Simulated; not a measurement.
Z-matrix (Å, degrees):
```
Na
H 1 2.6292
```
Charge +1, spin multiplicity 2.

These are frozen-core CCSD(T)/def2-TZVPP // PBE0-D3(BJ)/def2-TZVP in values and carry that method's errors.

The HF energy is -162.17219 Ha. The MP2 correlation energy is -0.15933 Ha.

Problem. Estimate the CCSD correlation energy, the (T) correction, the total energy and the T1 diagnostic.

Solution. 
| Quantity | Value |
|---|---|
| CCSD correlation energy | -0.16426 Ha |
| (T) correction | -0.00194 Ha |
| CCSD(T) total energy | -162.33839 Ha |
| T1 diagnostic | 0.005 |
